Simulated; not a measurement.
# K3SBr (built on the sites of a database entry of K3BrO): following an unstable mode

Aim: this structure of K3SBr (built on the sites of a database entry of K3BrO) is to be tested for unstable modes, and one is followed downhill.

Method: DFT PBEsol, scalar-relativistic, plane waves, PAW.

The structure was built from a prototype and need not be the compound's stable phase.

## (1) The structure

The structure is cubic, space group Pm-3m (No. 221). Conventional cell: a = 5.901 Å, b = 5.901 Å, c = 5.901 Å, α = 90.00°, β = 90.00°, γ = 90.00°. K has 2 S at 2.95 Å and 4 Br at 4.17 Å and 8 K at 4.17 Å nearest. Nearest to Br lie 12 K at 4.17 Å. Nearest to S lie 6 K at 2.95 Å. Farther neighbours and most contacts between anions are not listed.

## (2) Phonons on a q mesh

The cell comes from relaxations at this level that are not shown. Stability and thermal properties need the whole zone. Linear response on a 2×2×2 q mesh gives force constants as far as a supercell of that size would, and the tensors from the zone-centre run are typed in so that the long-range dipole term is interpolated apart.

input.yaml

```yaml
crystal:
  lattice:
    - [5.9008926545, 0.0, 0.0]
    - [0.0, 5.9008926545, 0.0]
    - [0.0, 0.0, 5.9008926545]
  atoms:
    - { symbol: K, position: [0.0, 0.0, 0.5] }
    - { symbol: K, position: [0.0, 0.5, 0.0] }
    - { symbol: K, position: [0.5, 0.0, 0.0] }
    - { symbol: Br, position: [0.5, 0.5, 0.5] }
    - { symbol: S, position: [0.0, 0.0, 0.0] }
kpoints:
  mp_grid: { grid: [4, 4, 4] }
hamiltonian:
  xc: pbesol
scf:
  occupations: { method: fixed }
output:
  eigenvalues: true
phonons:
  method: dfpt
  qmesh: [2, 2, 2]
  temperatures: { t_max: 1000, t_step: 50 }
  qpath:
    path:
      - [[0.0, 0.0, 0.0], [0.0, 0.5, 0.0], [0.5, 0.5, 0.0], [0.0, 0.0, 0.0], [0.5, 0.5, 0.5], [0.0, 0.5, 0.0]]
      - [[0.5, 0.5, 0.5], [0.5, 0.5, 0.0]]
    npoints: 10
  non_analytic_term:
    high_frequency_dielectric_tensor: [[2.7269, 0.0, 0.0], [0.0, 2.7269, 0.0], [0.0, 0.0, 2.7269]]
    born_effective_charges:
      - { species: K, tensor: [[1.0038, 0.0, 0.0], [0.0, 1.0038, 0.0], [0.0, 0.0, 1.277]] }
      - { species: K, tensor: [[1.0038, 0.0, 0.0], [0.0, 1.277, 0.0], [0.0, 0.0, 1.0038]] }
      - { species: K, tensor: [[1.277, 0.0, 0.0], [0.0, 1.0038, 0.0], [0.0, 0.0, 1.0038]] }
      - { species: Br, tensor: [[-1.3179, 0.0, 0.0], [0.0, -1.3179, 0.0], [0.0, 0.0, -1.3179]] }
      - { species: S, tensor: [[-1.9668, 0.0, 0.0], [0.0, -1.9668, 0.0], [0.0, 0.0, -1.9668]] }
    source: "zone-centre run at this cell"
```

Run with:

```bash
$ dft run input.yaml --threads 8 --pin off --max-ram 14336MiB --backend cpu --events-out ev --progress --plain --runs-dir out
```

Numbers of over 12 decimals in the logs are rounded to 6 here.

The log of the run:

```text
Engine: dft, aarch64-unknown-linux-gnu
Pseudopotentials: kind: paw
Pseudopotential: K, paw, valence charge 9, recommended cutoff 420 eV (normal), K.paw
Pseudopotential: Br, paw, valence charge 7, recommended cutoff 420 eV (normal), Br.paw
Pseudopotential: S, paw, valence charge 6, recommended cutoff 420 eV (normal), S.paw
Functional definition: PBEsol
  exchange = pbesol_x
  correlation = pbesol_c
Crystal: 5 atoms, lattice volume = 205.472 Å³
Basis set: ecut = 420 eV, 3959 PW (Γ), exchange–correlation on 80×80×80 points (8 copies of the dense FFT grid, shifted against one another)
Bands: 25, of which v1, the nominal top of the filled ones, is band 20 counted from 1 (19 counted from 0)
Symmetry: 48 space group operations
k-points: 10 of 64
Non-local potential: K, projectors of the file, l = 0: 3, l = 1: 2, l = 2: 2
Non-local potential: Br, projectors of the file, l = 0: 2, l = 1: 2, l = 2: 2
Non-local potential: S, projectors of the file, l = 0: 2, l = 1: 2, l = 2: 2
PAW form: soft (Blöchl's): semilocal exchange-correlation on the pseudo side does not see the compensation charge
PAW frozen core: K, regenerated for the run's functional, and the local potential with it (the file was generated under x = pbe(κ = 0.804, μ = 0.219515), c = pbe(β = 0.066725))
PAW frozen core: Br, regenerated for the run's functional, and the local potential with it (the file was generated under x = pbe(κ = 0.804, μ = 0.219515), c = pbe(β = 0.066725))
PAW frozen core: S, regenerated for the run's functional, and the local potential with it (the file was generated under x = pbe(κ = 0.804, μ = 0.219515), c = pbe(β = 0.066725))
PAW one-centre angular grid: K, 110 points (default); XC on 64 Gauss nodes
PAW one-centre angular grid: Br, 110 points (default); XC on 64 Gauss nodes
PAW one-centre angular grid: S, 110 points (default); XC on 64 Gauss nodes
Initial density: superposition of atomic densities (neutral atoms: chi_scale 0, normalization atom), corrected by the library's trained network
Initial wavefunctions: pseudopotential atomic-orbital guess
Functional: x = pbesol(κ = 0.804, μ = 0.123457), c = pbesol(β = 0.046)
SCF iter   1: F=—  HF=-8175.438352 eV  |F-HF|=—  |Δ(HF+E_count)|=         —  Δρ=2.37e-3  dr2=2.48e-2  ethr=1.77e-3  ⟨swp⟩=5.1  Hψ=1076  notcnv=0  defer=22
preconditioner: auto → Resta (q_TF=auto, 2.077 Å⁻¹)  ε∞=2.3  [insulator: Δε(μ)=1.584 eV  Ē_g=13.117 eV  n_scr=26 (ndim 8)  ℏωp=15.1 eV  f_vac=0.149  ε∞_Penn≈2.3]
SCF iter   2: F=—  HF=-8175.429921 eV  |F-HF|=—  |Δ(HF+E_count)|=   8.43e-3  Δρ=7.52e-4  dr2=1.28e-3  ethr=6.21e-5  ⟨swp⟩=2.4  Hψ=434  notcnv=0  defer=26
SCF iter   3: F=—  HF=-8175.429671 eV  |F-HF|=—  |Δ(HF+E_count)|=   2.50e-4  Δρ=3.28e-4  dr2=3.35e-4  ethr=3.21e-6  ⟨swp⟩=2.5  Hψ=410  notcnv=0  defer=26
SCF iter   4: F=—  HF=-8175.429678 eV  |F-HF|=—  |Δ(HF+E_count)|=   7.39e-6  Δρ=6.97e-5  dr2=1.78e-5  ethr=8.38e-7  ⟨swp⟩=3.0  Hψ=406  notcnv=0  defer=26
SCF iter   5: F=—  HF=-8175.429694 eV  |F-HF|=—  |Δ(HF+E_count)|=   1.53e-5  Δρ=2.14e-5  dr2=1.75e-6  ethr=4.45e-8  ⟨swp⟩=2.0  Hψ=310  notcnv=0  defer=18
SCF iter   6: F=—  HF=-8175.429697 eV  |F-HF|=—  |Δ(HF+E_count)|=   3.20e-6  Δρ=6.71e-6  dr2=1.35e-7  ethr=4.38e-9  ⟨swp⟩=2.0  Hψ=411  notcnv=0  defer=12
SCF iter   7: F=—  HF=-8175.429697 eV  |F-HF|=—  |Δ(HF+E_count)|=   2.13e-7  Δρ=1.46e-6  dr2=7.86e-9  ethr=3.37e-10  ⟨swp⟩=2.0  Hψ=411  notcnv=0  defer=12
SCF iter   8: F=—  HF=-8175.429697 eV  |F-HF|=—  |Δ(HF+E_count)|=   3.15e-8  Δρ=2.20e-7  dr2=1.50e-10  ethr=1.96e-11  ⟨swp⟩=2.0  Hψ=408  notcnv=0  defer=12
SCF iter   9: F=-8175.429697 eV  HF=-8175.429697 eV  |F-HF|=3.64e-12  |Δ(HF+E_count)|=  7.55e-10  Δρ=4.17e-8  dr2=4.73e-12  ethr=1.00e-12  ⟨swp⟩=12.2  Hψ=1953  notcnv=0
SCF 1 converged in 9 iterations: F = -8175.429697 eV  dr2 = 4.73e-12
  greatest PAW one-centre occupation: 0.987 electrons in one spin orbital (limit 2), on the K atom at site 1 (counted from 0), in its partial waves of l = 0
NSCF: frozen V_eff on 10 k-points
NSCF: frozen V_eff on 27 k-points
DFPT response loops at q = (0, 0, 0) (fractional): preconditioner auto → Resta (q_TF=auto, 2.077 Å⁻¹)  ε∞=5.9 (no band partly filled); β = 1.00, the filter's whole step (`scf.mixing.beta` (0.50) is not read by the response loops at its default; to damp them type it under 1.00, their step now; it binds the ground state too); Broyden in place of MSR1
NSCF: frozen V_eff on 54 k-points
DFPT response loops at q = (0, 0, -0.5) (fractional): mixed as the last ones told, above
NSCF: frozen V_eff on 54 k-points
DFPT response loops at q = (0, -0.5, -0.5) (fractional): mixed as the last ones told, above
NSCF: frozen V_eff on 54 k-points
DFPT response loops at q = (-0.5, -0.5, -0.5) (fractional): mixed as the last ones told, above
SCF converged after 9 iterations
Free energy (F): -8175.429697 eV
Harris-Foulkes:  -8175.429697 eV  (|F-HF|=3.64e-12)
Internal energy: -8175.429697 eV  (E = F + TS)
E sigma→0 (E₀):  -8175.429697 eV
Fermi energy:    1.807264 eV
--- Per-component energies (eV) ---
  E_band       = -400.463691
  E_kinetic    = 1002.622990
  E_local      = -2479.517375  (includes V_loc(G=0)·N_el)
  E_nonlocal   = 139.545910
  E_hartree    = 862.455820
  E_xc         = -758.884508
  E_vxc        = -683.191474  (∫ρ·V_xc dr)
  E_paw        = -5072.440093  (= ΣΔE_a)
  E_vpaw       = -104.835383  (= ΣTr[D̂ρ^β])
  E_aug_tail   = -0.000009  (compensation charges beyond the density's cutoff)
  E_ewald      = -1869.690307
  E_core_change = 0.477875  (= ΣΔE_core)
  E_smearing   = -0.000000  (= −TS)
  E_closure    = 0.000000  (closes the sum)
  Σ components = -8175.429697   (vs F -8175.429697, Δ=0.00e0)
--- Band table (eV; the first three rows and the last of 10) ---
  k-point 0: bands = [... 16 lower, -0.0467, 1.8073, 1.8073, 1.8073, 3.5138, 5.7067, 5.7067, 6.5403, ... 1 higher]
  k-point 1: bands = [... 16 lower, -0.0476, 1.3665, 1.7559, 1.7559, 4.0684, 5.8735, 6.0039, 6.7034, ... 1 higher]
  k-point 2: bands = [... 16 lower, -0.0484, 1.0031, 1.7066, 1.7066, 4.9366, 5.4884, 6.4611, 6.9427, ... 1 higher]
  k-point 9: bands = [... 16 lower, -0.1471, 0.9070, 0.9070, 0.9070, 6.4297, 6.5257, 6.5257, 6.5257, ... 1 higher]
--- Phonons (Γ-DFPT): 4 representative perturbations + reference (Σ response iterations 12) ---
  ASR residual: 9.324e-5 → 0.000e0 eV/Å²; symmetrization residual: 3.785e-6 eV/Å²
  ASR residual per site (eV/Å²): 3.13e-5 3.13e-5 3.13e-5 9.32e-5 9.14e-5
  Γ frequencies (cm⁻¹): -50.90 -50.90 -50.90 -32.37 -32.37 -32.37 0.00 0.00 0.00 88.35 88.35 88.35 241.94 241.94 241.94
--- Phonons (arbitrary-q DFPT): 4 irreducible q on the 2×2×2 mesh ---
  q = [0.0000, 0.0000, 0.0000] (star 1, of the zone-centre solve; hermiticity 1.67e-6, symmetrization 8.77e-13): -50.90 -50.90 -50.90 -32.37 -32.37 -32.37 -0.00 -0.00 0.00 88.35 88.35 88.35 241.94 241.94 241.94
  q = [0.0000, 0.0000, -0.5000] (star 3, 9 solved perturbations in 216 linear systems a pass and spin channel, the states on 27 of 64 k-point pairs; hermiticity 1.68e-6, symmetrization 6.90e-7): -46.13 -46.13 -31.21 -31.21 -17.61 37.07 37.07 37.32 70.02 79.07 79.07 193.10 216.86 242.12 242.12
  q = [0.0000, -0.5000, -0.5000] (star 3, 9 solved perturbations in 216 linear systems a pass and spin channel, the states on 27 of 64 k-point pairs; hermiticity 1.87e-6, symmetrization 3.56e-7): -58.92 -52.51 -52.51 -24.46 -7.58 -7.58 56.26 56.26 72.43 90.25 170.46 204.59 206.07 206.07 242.28
  q = [-0.5000, -0.5000, -0.5000] (star 1, 4 solved perturbations in 81 linear systems a pass and spin channel, the states on 27 of 64 k-point pairs; hermiticity 1.30e-6, symmetrization 6.56e-7): -59.21 -59.21 -59.21 -49.85 -49.85 -49.85 82.86 82.86 82.86 170.34 170.34 205.89 205.89 205.89 211.11
  sum rule: each row above includes the acoustic sum rule's correction from the zone centre's row sums; it moved no ω² by more than (0.88 cm⁻¹)²
  mesh force constants: q→R imaginary residual 4.04e-18; ASR residual 9.324e-5 → 0.000e0 eV/Å²; symmetrization residual 2.442e-15 eV/Å²
  interpolated dispersion: 63 rows × 15 modes
  density of states and harmonic sums: on the 12×12×12 q-mesh, interpolated from the force constants of a 2×2×2 supercell (with the dipole–dipole term of supplied tensors)
  largest difference from the sums on the solved wave vectors: F 1.62e-1 eV, S 2.17e-4 and C_V 5.49e-5 eV/K
  zero-point energy: 0.079822 eV/cell   skipped modes (ω ≤ 0): 456, of them read as no rigid motion or as one in doubt: 453 (5.361e0 modes/cell left out, lowest -59.21 cm⁻¹)   left out of the sums: 3.57e-1 of the cell's modes: C_V's classical limit lies that fraction below 3 k_B per atom; for a crystal, a wire or a layer, F and S can be off by more, and a phonons.interpolated_qmesh denser along its periods is the remedy for the sampling
```

Run time: 40 s. Hardware: 8 threads of Arm Neoverse V2, shared host; peak memory 1 GiB.

Numbers from this step:

- gap on the k-mesh: 1.707 eV
- volume per atom: 41.09 Å³
- sum-rule residual before enforcement: 9.32e-5 eV/Å²
- lowest frequency on the path: -59.21 cm⁻¹
- point group: m-3m
- highest frequency on the path or at a solved wavevector: 269.6 cm⁻¹
- highest optical mode at the zone centre (no LO-TO term): 241.9 cm⁻¹
- lowest optical zone-centre mode: -50.9 cm⁻¹
- lowest mode on the q mesh (acoustic modes at Γ apart): -59.21 cm⁻¹

Frequencies (cm⁻¹) solved at each irreducible wavevector; negative means imaginary. Frequencies by wavevector, by row:

```csv
q in reciprocal lattice units,star,mode 1,mode 2,mode 3,mode 4,mode 13,mode 14,mode 15
0 0 0,1,-50.9,-50.9,-50.9,-32.4,241.9,241.9,241.9
0 0 -0.5,3,-46.1,-46.1,-31.2,-31.2,216.9,242.1,242.1
0 -0.5 -0.5,3,-58.9,-52.5,-52.5,-24.5,206.1,206.1,242.3
-0.5 -0.5 -0.5,1,-59.2,-59.2,-59.2,-49.9,205.9,205.9,211.1
```

Interpolated from a 2×2×2 q mesh, with the LO-TO term (at Γ the limit along the path; where Γ stands inside the path, tables give the limit on arrival). Phonon branches along the path, in cm⁻¹:

```
    point  branch 1  branch 2  branch 3  branch 4  branch 12  branch 13  branch 14  branch 15
        Γ       -51       -51       -32       -32        101        242        242        270
  halfway       -49       -49       -30       -30        135        242        242        254
        X       -46       -46       -31       -31        193        217        242        242
  halfway       -55       -43       -43       -40        188        211        237        242
        M       -59       -52       -52       -24        205        206        206        242
  halfway       -54       -45       -43       -31        136        228        242        252
        Γ       -51       -51       -32       -32        101        242        242        270
  halfway       -51       -51       -49       -35        138        228        228        252
        R       -59       -59       -59       -50        206        206        206        211
  halfway       -54       -52       -44       -44        186        208        229        242
        X       -46       -46       -31       -31        193        217        242        242
jump to R       -59       -59       -59       -50        206        206        206        211
  halfway       -59       -54       -54       -44        199        206        206        236
        M       -59       -52       -52       -24        205        206        206        242
```

Symmetry leaves 4 wavevectors to solve. The lowest mode among them, the acoustic zeros apart, lies at q = (-0.5, -0.5, -0.5) and is imaginary, 59.2i cm⁻¹, so the energy falls along it.

## (3) The mode frozen in, largest atomic shift 0 Å

The mode followed lies at q = (-0.5, -0.5, -0.5) with frequency 59.2i cm⁻¹ and is 3-fold degenerate, the softest among the wavevectors solved. At small amplitude the distorted cell has space group no. 167 by a symmetry search on the positions. The undistorted cell that holds it gives the zero of energy on the same k mesh.

System of this step: K3SBr (built on the sites of a database entry of K3BrO). It takes space group Pm-3m (No. 221, cubic). Conventional cell: a = 5.901 Å, b = 5.901 Å, c = 5.901 Å, α = 90.00°, β = 90.00°, γ = 90.00°. Nearest to K lie 2 S at 2.95 Å and 8 K at 4.17 Å and 4 Br at 4.17 Å. Br has 12 K at 4.17 Å nearest. Nearest to S lie 6 K at 2.95 Å. Farther neighbours and most contacts between anions are not listed.

input.yaml

```yaml
crystal:
  lattice:
    - [5.9008926545, 5.9008926545, 0.0]
    - [5.9008926545, 0.0, 5.9008926545]
    - [5.9008926545, 0.0, -5.9008926545]
  atoms:
    - { symbol: K, position: [0.0, 0.25, 0.75] }
    - { symbol: K, position: [0.0, 0.75, 0.25] }
    - { symbol: K, position: [0.5, 0.75, 0.75] }
    - { symbol: K, position: [0.5, 0.25, 0.25] }
    - { symbol: K, position: [0.0, 0.75, 0.75] }
    - { symbol: K, position: [0.0, 0.25, 0.25] }
    - { symbol: Br, position: [0.5, 0.25, 0.75] }
    - { symbol: Br, position: [0.5, 0.75, 0.25] }
    - { symbol: S, position: [0.0, 0.5, 0.5] }
    - { symbol: S, position: [0.0, 0.0, 0.0] }
kpoints:
  mp_grid: { grid: [4, 4, 4] }
hamiltonian:
  xc: pbesol
scf:
  occupations: { method: gaussian, width: 0.02 }
output:
  forces: true
  stress: true
  eigenvalues: true
```

The log of the run:

```text
[...]
Crystal: 10 atoms, lattice volume = 410.944 Å³
Basis set: ecut = 420 eV, 7991 PW (Γ), exchange–correlation on 120×120×120 points (8 copies of the dense FFT grid, shifted against one another)
Bands: 50, of which v1, the nominal top of the filled ones, is band 40 counted from 1 (39 counted from 0)
Symmetry: 96 space group operations
[...]
k-points: 8 of 64
[...]
k-point 0: bands = [... 36 lower, 0.9060, 1.8062, 1.8062, 1.8062, 3.5138, 5.7067, 5.7067, 6.4297, ... 5 higher]
  k-point 1: bands = [... 36 lower, 1.0603, 1.6103, 1.6655, 1.6655, 3.9475, 5.8166, 5.9253, 5.9253, ... 5 higher]
  k-point 2: bands = [... 36 lower, 1.3443, 1.3443, 1.3443, 1.3443, 4.8422, 4.8422, 6.4011, 6.4011, ... 5 higher]
  k-point 7: bands = [... 36 lower, 1.3616, 1.3616, 1.6744, 1.6744, 5.1953, 5.1953, 5.7169, 5.7169, ... 5 higher]
[key lines of the parts left out:]
SCF converged after 7 iterations
Free energy (F): -16350.860628 eV
Fermi energy:    2.660113 eV
P = ⅓ Tr σ = 0.0062 GPa (0.062 kbar)
```

Wall time 1.4 s (8 threads); peak memory 1.1 GiB.

This step gave:

- pressure: 0.006159 GPa
- gap on the k-mesh: 1.708 eV
- energy from the undistorted cell: 0 meV/atom

At this level the gap is 1.71 eV on the k-mesh of the self-consistent run, which can miss the band edges.

## (4) The mode frozen in, largest atomic shift 0.6 Å

The atoms are moved along the unstable eigenvector, the largest shift by 0.6 Å, with the cell fixed.

input.yaml

```yaml
crystal:
  lattice:
    - [5.9008926545, 5.9008926545, 0.0]
    - [5.9008926545, 0.0, 5.9008926545]
    - [5.9008926545, 0.0, -5.9008926545]
  atoms:
    - { symbol: K, position: [0.0718982862, 0.1781017138, 0.6781017138] }
    - { symbol: K, position: [-0.0718982862, 0.8218982862, 0.3218982862] }
    - { symbol: K, position: [0.5, 0.6781017138, 0.75] }
    - { symbol: K, position: [0.5, 0.3218982862, 0.25] }
    - { symbol: K, position: [-0.0718982862, 0.75, 0.8218982862] }
    - { symbol: K, position: [0.0718982862, 0.25, 0.1781017138] }
    - { symbol: Br, position: [0.5, 0.25, 0.75] }
    - { symbol: Br, position: [0.5, 0.75, 0.25] }
    - { symbol: S, position: [0.0, 0.5, 0.5] }
    - { symbol: S, position: [0.0, 0.0, 0.0] }
kpoints:
  mp_grid: { grid: [4, 4, 4] }
hamiltonian:
  xc: pbesol
scf:
  occupations: { method: gaussian, width: 0.02 }
output:
  forces: true
  stress: true
  eigenvalues: true
```

The log of the run:

```text
[...]
Crystal: 10 atoms, lattice volume = 410.944 Å³
Basis set: ecut = 420 eV, 7991 PW (Γ), exchange–correlation on 120×120×120 points (8 copies of the dense FFT grid, shifted against one another)
Bands: 50, of which v1, the nominal top of the filled ones, is band 40 counted from 1 (39 counted from 0)
Symmetry: 12 space group operations
[...]
k-points: 13 of 64
[...]
k-point 0: bands = [... 36 lower, 1.1016, 1.7835, 1.7835, 1.7870, 3.5487, 5.7542, 5.7542, 6.4452, ... 5 higher]
  k-point 1: bands = [... 36 lower, 1.2067, 1.6295, 1.6752, 1.6829, 3.9848, 5.8482, 5.9275, 5.9420, ... 5 higher]
  k-point 2: bands = [... 36 lower, 1.4268, 1.4268, 1.4412, 1.4412, 4.8915, 4.8915, 6.2231, 6.2231, ... 5 higher]
  k-point 12: bands = [... 36 lower, 1.4195, 1.4195, 1.4195, 1.4195, 4.9467, 4.9467, 6.1880, 6.1880, ... 5 higher]
[key lines of the parts left out:]
SCF converged after 7 iterations
Free energy (F): -16351.281000 eV
Fermi energy:    2.667879 eV
P = ⅓ Tr σ = -0.5117 GPa (-5.117 kbar)
```

It took 2 s on 8 threads; peak memory 1.3 GiB; 14 s of CPU time.

Numbers from this step:

| Quantity | Value |
| --- | --- |
| pressure | -0.5117 GPa |
| gap on the k-mesh | 1.762 eV |
| energy from the undistorted cell | -42.04 meV/atom |

The energy, extrapolated to zero smearing, is -42.04 meV/atom against the undistorted cell.

The run ends at a pressure of -0.51 GPa, with forces up to 0.17 eV/Å.

## (5) Energy along the mode, all amplitudes (two of the runs are shown above)

An imaginary frequency means negative curvature, so the energy should fall and then rise again as anharmonic terms take over.

Numbers from this step:

```
depth at the lowest point sampled  : 42.04 meV/atom
largest atomic shift at that point : 0.6 Å
```

Table of energy from the parent by largest atomic shift:

```
largest atomic shift (Å)  energy from the parent (meV/atom)
                   0.000                                  0
                   0.040                             -0.242
                   0.080                             -0.963
                   0.140                              -2.92
                   0.220                              -7.09
                   0.320                              -14.5
                   0.450                              -26.7
                   0.600                              -42.0
```

Displacement at unit largest shift by atom:

```
atom   x (Å)   y (Å)   z (Å)   size
  K1  -0.707   0.707   0.000  1.000
  K2   0.707  -0.707   0.000  1.000
  K3  -0.707   0.000  -0.707  1.000
  K4   0.707   0.000   0.707  1.000
  K5   0.000  -0.707  -0.707  1.000
  K6   0.000   0.707   0.707  1.000
 Br7   0.000   0.000   0.000  0.000
 Br8   0.000   0.000   0.000  0.000
  S9   0.000   0.000   0.000  0.000
 S10   0.000   0.000   0.000  0.000
```

The lowest of the steps tried is the last one, at 0.6 Å, 42.0 meV/atom below the parent; the bottom of the well need not coincide with a step.

[end of part 1 of 2]

[Logs are printed without paths, hosts, clocks, repeated set-up lines and the standing remarks that a program may print on its own settings, such as how far it seeks lower states.]

[Hosts, paths, dates, database ids (printed as entryN), source tags and the programs' standing remarks are cut or masked in the printed files.]
